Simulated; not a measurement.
# N on Rh(111): change of the work function

Wanted: Δφ(θ) for N/Rh(111), starting from the fcc site.

Program: an electronic-structure code. Level of theory: plane-wave DFT, PBE, built-in PAW. Results are calculated unless marked as measured.

Report form: the programs' logs are mostly left out.

## 1. The starting structure

The cell holds 4 atoms: 4 Rh. Cell: a = 2.687 Å, b = 2.687 Å, c = 24.582 Å, α = 90.0°, β = 90.0°, γ = 60.0°. Vacuum lies along c.

## 2. The clean slab

The bare slab comes first, as the zero from which every change is counted. The two lowest layers are held at bulk places and the upper ones relax. The dipole correction removes the false field that a one-sided slab makes across the periodic vacuum, so each face gets a flat vacuum level of its own.

input.yaml

```yaml
crystal:
  lattice:
    - [2.6870057685, 0.0, 0.0]
    - [1.3435028843, 2.3270152556, 0.0]
    - [0.0, 0.0, 24.5817930688]
  atoms:
    - { symbol: Rh, position: [0.0, 0.0, 0.3661246344] }
    - { symbol: Rh, position: [0.3333333333, 0.3333333333, 0.4553748781] }
    - { symbol: Rh, position: [0.6666666667, 0.6666666667, 0.5446251219] }
    - { symbol: Rh, position: [0.0, 0.0, 0.6338753656] }
kpoints:
  mp_grid: { grid: [12, 12, 1] }
hamiltonian:
  xc: pbe
scf:
  occupations: { method: fermi_dirac, width: 0.1 }
  convergence: { dr2_threshold: 1.0e-08 }
efield:
  axis: 3
  dipole_correction: true
  ramp_position: 0.97
  ramp_width: 0.06
relax:
  f_tol: 0.02
  max_steps: 60
  constraints: [{ sites: [0, 1] }]
output:
  write_potential: true
  write_density: true
  volumetric_format: npy
```

The run is started by

```
dft run input.yaml --threads 4 --pin off --max-ram 6144MiB --backend cpu --events-out ev --progress --plain --runs-dir out
```

Run time: 3.2 s. Hardware: 4 threads of AMD EPYC 9R45, shared host; peak memory 0.55 GiB.

Step by step:

```csv
step,energy less that of the first step (eV),largest force component (eV/Å)
1,0.0000,0.0350
2,-0.0001,0.0224
3,-0.0001,0.0004
```

The run keeps the 6 symmetry operations that it works with, so distortions that break them were not tested.

The relaxed structure:

```xyz
4
Lattice="2.6870 0.0000 0.0000 1.3435 2.3270 0.0000 0.0000 0.0000 24.5818" Properties=species:S:1:pos:R:3
Rh    0.0000    0.0000    9.0000
Rh    1.3435    0.7757   11.1939
Rh    2.6870    1.5513   13.3841
Rh    0.0000    0.0000   15.5738
```

This step gave:

```
energy at zero smearing   : -25609.9437 eV
work function, upper face : 5.167 eV
dipole along the normal   : 6.09e-5 e·Å
```

Running mean over 2.194 Å of the planar mean; the ramp of the sawtooth is left out. Electron's electrostatic potential energy less the Fermi level against z:

```csv
z (Å),electron's electrostatic potential energy less the Fermi level (eV)
3.5,5.17
4.0,5.17
4.5,5.17
5.0,5.16
5.5,5.15
6.0,5.10
6.5,4.90
7.0,4.16
7.5,0.989
8.0,-5.57
8.5,-11.0
9.0,-12.7
9.5,-13.0
10.0,-13.1
10.5,-13.1
11.0,-13.2
11.5,-13.3
12.0,-13.3
12.5,-13.3
13.0,-13.3
13.5,-13.2
14.0,-13.2
14.5,-13.1
15.0,-13.0
15.5,-12.8
16.0,-11.5
16.5,-6.58
17.0,0.143
17.5,3.93
18.0,4.85
18.5,5.08
19.0,5.14
19.5,5.16
20.0,5.17
20.5,5.17
21.0,5.17
21.5,5.17
```

The relaxation took 3 steps and lowered the energy by 1.3e-4 eV; the largest force on the free atoms ends at 4.0e-4 eV/Å.

The work function of the upper face is 5.17 eV.

## 3. The covered slab, k-mesh 6×6×1, coverage 0.25 ML

System of this step: Rh16N (N/Rh(111)). The cell holds 17 atoms: 16 Rh and 1 N. Cell: a = 5.374 Å, b = 5.374 Å, c = 26.125 Å, α = 90.0°, β = 90.0°, γ = 60.0°. Vacuum lies along c.

The clean slab as it ended is repeated in the plane and the adsorbate is set on one face; the cell's size fixes the coverage, and the k-mesh shrinks with it to keep the sampling density about even. Adsorbate and upper layers relax, since the dipole depends on the height.

input.yaml

```yaml
crystal:
  lattice:
    - [5.374011537, -1.0e-10, 0.0]
    - [2.6870057685, 4.6540305112, 0.0]
    - [0.0, 0.0, 26.1251100871]
  atoms:
    - { symbol: Rh, position: [0.0, 0.0, 0.344496156] }
    - { symbol: Rh, position: [0.1666666667, 0.1666666667, 0.4284740231] }
    - { symbol: Rh, position: [0.3333333333, 0.3333333333, 0.5123074307] }
    - { symbol: Rh, position: [0.0, 0.0, 0.5961242041] }
    - { symbol: Rh, position: [0.0, 0.5, 0.344496156] }
    - { symbol: Rh, position: [0.1666666667, 0.6666666667, 0.4284740231] }
    - { symbol: Rh, position: [0.3333333333, 0.8333333333, 0.5123074307] }
    - { symbol: Rh, position: [0.0, 0.5, 0.5961242041] }
    - { symbol: Rh, position: [0.5, 0.0, 0.344496156] }
    - { symbol: Rh, position: [0.6666666667, 0.1666666667, 0.4284740231] }
    - { symbol: Rh, position: [0.8333333333, 0.3333333333, 0.5123074307] }
    - { symbol: Rh, position: [0.5, 0.0, 0.5961242041] }
    - { symbol: Rh, position: [0.5, 0.5, 0.344496156] }
    - { symbol: Rh, position: [0.6666666667, 0.6666666667, 0.4284740231] }
    - { symbol: Rh, position: [0.8333333333, 0.8333333333, 0.5123074307] }
    - { symbol: Rh, position: [0.5, 0.5, 0.5961242041] }
    - { symbol: "N", position: [0.1666666667, 0.1666666667, 0.655503844] }
kpoints:
  mp_grid: { grid: [6, 6, 1] }
hamiltonian:
  xc: pbe
scf:
  occupations: { method: fermi_dirac, width: 0.1 }
  convergence: { dr2_threshold: 1.0e-08 }
efield:
  axis: 3
  dipole_correction: true
  ramp_position: 0.97
  ramp_width: 0.06
relax:
  f_tol: 0.02
  max_steps: 60
  constraints: [{ sites: [0, 1, 4, 5, 8, 9, 12, 13] }]
output:
  dos: { projected: true, e_range: [-8, 4] }
  write_potential: true
  write_density: true
  volumetric_format: npy
  elf: true
```

Elapsed: 39 s, on 4 threads; peak memory 2.7 GiB.

This run has no spin polarisation although its electron count is odd.

Step by step:

```csv
step,energy less that of the first step (eV),largest force component (eV/Å)
1,0.0000,4.2472
2,-0.9295,2.2399
3,-1.1609,0.6215
4,-1.1890,0.0792
5,-1.1899,0.0745
6,-1.1916,0.0018
```

Forces are held to the 6 operations that the run works with; a distortion that breaks them can't arise in this run.

The atoms that moved most (Å):

```csv
atom,dx,dy,dz,length
N17,0.000,0.000,-0.374,0.374
Rh4,-0.031,-0.018,0.121,0.126
Rh12,0.031,-0.018,0.121,0.126
Rh8,0.000,0.036,0.121,0.126
Rh16,0.000,0.000,-0.032,0.032
Rh15,0.000,0.000,0.016,0.016
Rh7,0.000,-0.003,-0.010,0.011
Rh11,-0.002,0.001,-0.010,0.011
```

Final coordinates:

```xyz
17
Lattice="5.3740 0.0000 0.0000 2.6870 4.6540 0.0000 0.0000 0.0000 26.1251" Properties=species:S:1:pos:R:3
Rh    0.0000    0.0000    9.0000
Rh    1.3435    0.7757   11.1939
Rh    2.6895    1.5528   13.3737
Rh   -0.0309   -0.0178   15.6947
Rh    1.3435    2.3270    9.0000
Rh    2.6870    3.1027   11.1939
Rh    4.0305    3.8755   13.3737
Rh    1.3435    2.3627   15.6947
Rh    2.6870    0.0000    9.0000
Rh    4.0305    0.7757   11.1939
Rh    5.3715    1.5528   13.3737
Rh    2.7179   -0.0178   15.6947
Rh    4.0305    2.3270    9.0000
Rh    5.3740    3.1027   11.1939
Rh    6.7175    3.8784   13.3999
Rh    4.0305    2.3270   15.5418
N     1.3435    0.7757   16.7511
```

Numbers from this step:

- energy at zero smearing: -102823.7982 eV
- work function, upper face: 5.627 eV
- work function, lower face: 5.146 eV
- dipole along the normal: -0.06641 e·Å
- step between the vacuum levels: 0.4805 eV

Running mean over 2.194 Å of the planar mean; the ramp of the sawtooth is left out. Electron's electrostatic potential energy less the Fermi level against z:

```csv
z (Å),electron's electrostatic potential energy less the Fermi level (eV)
3.5,5.15
4.0,5.15
4.5,5.15
5.0,5.14
5.5,5.13
6.0,5.08
6.5,4.89
7.0,4.14
7.5,0.947
8.0,-5.58
8.5,-11.0
9.0,-12.7
9.5,-13.0
10.0,-13.1
10.5,-13.1
11.0,-13.2
11.5,-13.3
12.0,-13.3
12.5,-13.3
13.0,-13.2
13.5,-13.1
14.0,-12.5
14.5,-12.0
15.0,-12.4
15.5,-13.3
16.0,-13.1
16.5,-8.93
17.0,-2.06
17.5,2.71
18.0,4.69
18.5,5.44
19.0,5.59
19.5,5.62
20.0,5.62
20.5,5.63
21.0,5.63
21.5,5.63
22.0,5.63
22.5,5.63
23.0,5.63
```

The density of states has structure finer than the step of the table below, so its rows give means over 0.25 eV, whole bins alone (the curve runs from -8 to 1.98 eV). Peaks (eV: height): -5.050: 40.5, -4.270: 45.2, -3.460: 42.6, -3.100: 44.1, -2.410: 40.0, -1.560: 53.6, -0.960: 52.2.

The density of states by energy, zero at the Fermi level; means over each step:

```csv
energy (eV),density of states (states/eV a cell)
-7.50,0.00248
-7.25,0.732
-7.00,0.914
-6.75,1.18
-6.50,2.14
-6.25,6.62
-6.00,6.70
-5.75,12.4
-5.50,24.1
-5.25,25.4
-5.00,27.6
-4.75,22
-4.50,19.0
-4.25,24.5
-4.00,18.0
-3.75,20.1
-3.50,24.7
-3.25,20.4
-3.00,30.1
-2.75,30.7
-2.50,32.0
-2.25,24.9
-2.00,26.1
-1.75,18.8
-1.50,26.0
-1.25,23.8
-1.00,24.9
-0.75,26.6
-0.50,26.5
-0.25,21.2
0.00,28.0
0.25,30.3
0.50,27.5
0.75,14.7
1.00,5.84
1.25,7.37
1.50,9.50
1.75,7.29
```

Projected DOS per atom over height of the atomic layer and energy from the Fermi level. Layers: Rh4 Rh4 Rh4 Rh4 N from below.

Ten even steps from '_' (0.00 states/eV) to '@' (2.41 states/eV), each cell a mean:
```
........--
......::--
::::::::..
##%%##++..
##******..
##++++##..
%%==**##..
##++**##..
##====**..
@@******..
%%%%####__
++******..
==++++==..
**==**++..
++++++==..
==@@%%----
::%%**==%%
__....::++
______..--
__________
__________
__________
```
Columns: height of the atomic layer (Å) from 9 to 16.8 (not evenly spaced); rows upwards: energy from the Fermi level (eV) from -7.96 to 1.95.

Electrostatic potential energy in the ca plane at fractional y = 0.167, with atoms of Rh and N within 0.2 Å of it. With pseudopotentials it is smooth inside the atoms' cores, unlike the true potential.

Values in eV, 8 rows by 16 columns, each cell a mean:
```
-14  -9   3   2  -2 -21   2 -19   0   9  10  10  10  10  10  10
 -1   0 -16 -26   1  -5   5  -4   4   9  10  10  10  10  10  10
  6   4 -37 -50   2   5   7   5   7   9  10  10  10  10  10  10
 -1   0 -17 -28   2  -3   5  -4   4   9  10  10  10  10  10  10
-14  -9   3   2  -2 -21   2 -19   0   9  10  10  10  10  10  10
 -1   0 -16 -26   1  -5   5  -3 -11   5  10  10  10  10  10  10
  6   4 -37 -50   2   5   7   3 -45  -6  10  10  10  10  10  10
 -1   0 -17 -28   2  -3   5  -3 -13   5  10  10  10  10  10  10
```
Columns run along c (16.0 Å, from fractional 0.31 to 0.93 of the cell; values clipped at the 3rd and 97th percentile), rows up along a (5.4 Å). Atoms in or near the plane, at fractional coordinates: Rh at (0.43, 0.17), Rh at (0.43, 0.67), N at (0.64, 0.17).

Valence density in the ca plane at fractional y = 0.167, with atoms of Rh and N within 0.2 Å of it. It is the smooth field of the valence electrons, not physical close to the nuclei.

Values in units of 1e0 e/Å³, 8 rows by 16 columns, each cell a mean:
```
1.2 0.9 0.3 0.4 0.6 1.5 0.4 1.4 0.5 0.1 0.0 0.0 0.0 0.0 0.0 0.0
0.5 0.5 1.6 2.6 0.4 0.7 0.3 0.6 0.2 0.0 0.0 0.0 0.0 0.0 0.0 0.0
0.2 0.3 4.9 8.0 0.4 0.3 0.2 0.3 0.1 0.0 0.0 0.0 0.0 0.0 0.0 0.0
0.5 0.5 1.7 2.8 0.4 0.6 0.3 0.7 0.2 0.0 0.0 0.0 0.0 0.0 0.0 0.0
1.2 0.9 0.3 0.4 0.6 1.5 0.4 1.4 0.5 0.1 0.0 0.0 0.0 0.0 0.0 0.0
0.5 0.5 1.6 2.6 0.4 0.7 0.2 0.6 1.2 0.3 0.0 0.0 0.0 0.0 0.0 0.0
0.2 0.3 4.9 8.0 0.4 0.3 0.2 0.4 2.8 0.9 0.0 0.0 0.0 0.0 0.0 0.0
0.5 0.5 1.8 2.8 0.4 0.6 0.2 0.6 1.3 0.4 0.0 0.0 0.0 0.0 0.0 0.0
```
Columns run along c (16.0 Å, from fractional 0.31 to 0.93 of the cell), rows up along a (5.4 Å). Atoms in or near the plane, at fractional coordinates: Rh at (0.43, 0.17), Rh at (0.43, 0.67), N at (0.64, 0.17).

ELF in the ca plane at fractional y = 0.167, with atoms of Rh and N within 0.2 Å of it. It is the smooth field of the valence electrons, not physical close to the nuclei.

Ten even steps from '0' (0.00) to '9' (0.85), each cell a mean:
```
24543222222224542223443233210000000000000000
24442222322224542223443211000000000000000000
23322224653223332222332211000000000000000000
33223247885232222222233221000000000000000000
33333258986233322222333221000000000000000000
23222247875232222222222221000000000000000000
23332224543223332223333211000000000000000000
24542222222224542223453211000000000000000000
24442222322224542223443344210000000000000000
23322234553223332222224788641000000000000000
33223247885232222222248689962000000000000000
33333258986233322111257359973100000000000000
23222247875232222222247789962000000000000000
23332224543222332222234788631000000000000000
```
Columns run along c (16.0 Å, from fractional 0.31 to 0.93 of the cell), rows up along a (5.4 Å). Atoms in or near the plane, at fractional coordinates: Rh at (0.43, 0.17), Rh at (0.43, 0.67), N at (0.64, 0.17).

The relaxation took 6 steps and lowered the energy by 1.2 eV; the largest force on the free atoms ends at 0.0018 eV/Å.

By hand: a sheet of dipoles makes a step −p/(ε₀A) in the electron's potential. With e/ε₀ = 180.95 V·Å, p = -0.06641 e·Å and A = 25.01 Å², that is −180.95 × (-0.06641) / 25.01 = +0.480 eV, and the two vacuum levels of the run differ by +0.480 eV.

The covered face has 5.63 eV, +0.46 eV against the clean one; the bare back face has moved by -0.02 eV, a measure of how thin the slab is.

## 4. The covered slab, k-mesh 12×12×1, coverage 1 ML

System of this step: Rh4N (N/Rh(111)). The cell holds 5 atoms: 4 Rh and 1 N. Cell: a = 2.687 Å, b = 2.687 Å, c = 26.125 Å, α = 90.0°, β = 90.0°, γ = 60.0°. Vacuum lies along c.

Another coverage, to see how the dipoles act on each other as their distance changes.

input.yaml, the sections that differ from step 3:

```yaml
crystal:
  lattice:
    - [2.6870057685, 0.0, 0.0]
    - [1.3435028843, 2.3270152556, 0.0]
    - [0.0, 0.0, 26.1251100871]
  atoms:
    - { symbol: Rh, position: [0.0, 0.0, 0.344496156] }
    - { symbol: Rh, position: [0.3333333333, 0.3333333333, 0.4284740231] }
    - { symbol: Rh, position: [0.6666666667, 0.6666666667, 0.5123074307] }
    - { symbol: Rh, position: [0.0, 0.0, 0.5961242041] }
    - { symbol: "N", position: [0.3333333333, 0.3333333333, 0.655503844] }
kpoints:
  mp_grid: { grid: [12, 12, 1] }
relax:
  f_tol: 0.02
  max_steps: 60
  constraints: [{ sites: [0, 1] }]
output:
  write_potential: true
  write_density: true
  volumetric_format: npy
# hamiltonian, scf, efield: as in step 3
```

The job ended after 5.3 s (4 threads; peak memory 0.56 GiB; 20 s of CPU time).

The steps of the relaxation:

```csv
step,energy less that of the first step (eV),largest force component (eV/Å)
1,0.0000,4.7785
2,-0.8326,1.5427
3,-0.8897,0.5852
4,-0.9027,0.2287
5,-0.9045,0.0098
```

Forces are held to the 6 operations that the run works with; a distortion that breaks them can't arise in this run.

The atoms that moved most (Å):

```csv
atom,dx,dy,dz,length
Rh4,0.000,0.000,0.198,0.198
N5,0.000,0.000,-0.150,0.150
```

Final coordinates:

```
Rh N
1.0
     2.68701    0.00000    0.00000
     1.34350    2.32702    0.00000
     0.00000    0.00000   26.12511
Rh N
4 1
Direct
  0.00000 0.00000 0.34450
  0.33333 0.33333 0.42847
  0.66667 0.66667 0.51217
  0.00000 0.00000 0.60369
  0.33333 0.33333 0.64978
```

Numbers from this step:

```yaml
energy_at_zero_smearing: -25992.7565 eV
work_function_upper_face: 7.376 eV
work_function_lower_face: 5.141 eV
dipole_along_the_normal: -0.07725 e·Å
step_between_the_vacuum_levels: 2.236 eV
```

Running mean over 2.194 Å of the planar mean; the ramp of the sawtooth is left out. The electron's electrostatic potential energy less the Fermi level by z:

z (Å), electron's electrostatic potential energy less the Fermi level (eV) and a bar from the least value:
```
        4        5.1 ###########################
        5        5.1 ###########################
        6        5.1 ###########################
        7        4.1 ##########################
        8       -5.6 ##############
        9      -12.7 #####
       10      -13.1 ####
       11      -13.2 ####
       12      -13.3 ####
       13      -13.1 ####
       14      -11.8 ######
       15      -11.8 ######
       16      -16.3 
       17       -7.4 ###########
       18        3.1 #########################
       19        7.2 ##############################
       20        7.4 ##############################
       21        7.4 ##############################
       22        7.4 ##############################
       23        7.4 ##############################
```

The relaxation took 5 steps and lowered the energy by 0.90 eV; the largest force on the free atoms ends at 0.0098 eV/Å.

The covered face has 7.38 eV, +2.21 eV against the clean one; the bare back face has moved by -0.03 eV, a measure of how thin the slab is.

## 5. Work function against coverage

This step: plane-wave DFT, PBE, built-in PAW; work function against coverage.

The runs are now put side by side.

This step gave:

* work function of the clean face: 5.167 eV
* largest change of the work function: 2.209 eV

Table of work function of the covered face by coverage:

```csv
coverage (adsorbates/nm²),work function of the covered face (eV)
0.00,5.17
4.00,5.63
15.99,7.38
```

The dipole per adsorbate comes from the change of the cell's dipole. Coverage, by row:

```csv
coverage (1/nm²),coverage (ML),work function (eV),change (eV),"dipole per adsorbate, positive end outwards (debye)",mean height of the added atoms over the highest substrate atom (Å)
3.998,0.25,5.627,0.4593,-0.32,1.056
15.99,1,7.376,2.209,-0.371,1.204
```

## 6. Summary of results

- work function of the clean face: 5.17 eV
- work function at 0.25 ML: 5.63 eV
- work function at 1 ML: 7.38 eV
- dipole per adsorbate at 0.25 ML, positive end outwards: -0.32 D

N raises the work function of Rh(111) at the lowest coverage, by 0.46 eV: the adsorbate layer has its negative end outwards. The slab has 4 layers, at the tabulated experimental lattice constant, one starting site was run, and quantum-size effects of a slab this thin can reach one or two tenths of an eV.

[Logs are printed without paths, hosts, clocks, repeated set-up lines and the standing remarks that a program may print on its own settings, such as how far it seeks lower states.]

[Hosts, paths, dates, database ids (printed as entryN), source tags and the programs' standing remarks are cut or masked in the printed files.]

[Maps of the electrostatic potential energy from the program leave out the sawtooth potential of an applied field or a dipole correction, so their vacuum need not be flat; planar profiles and work functions include it.]

[The density of states shown here was stored with 400 of the rows of the run's finer table, so its peaks can read low, often by over a quarter, or be missed, and its means over a window can be off by a tenth or more.]
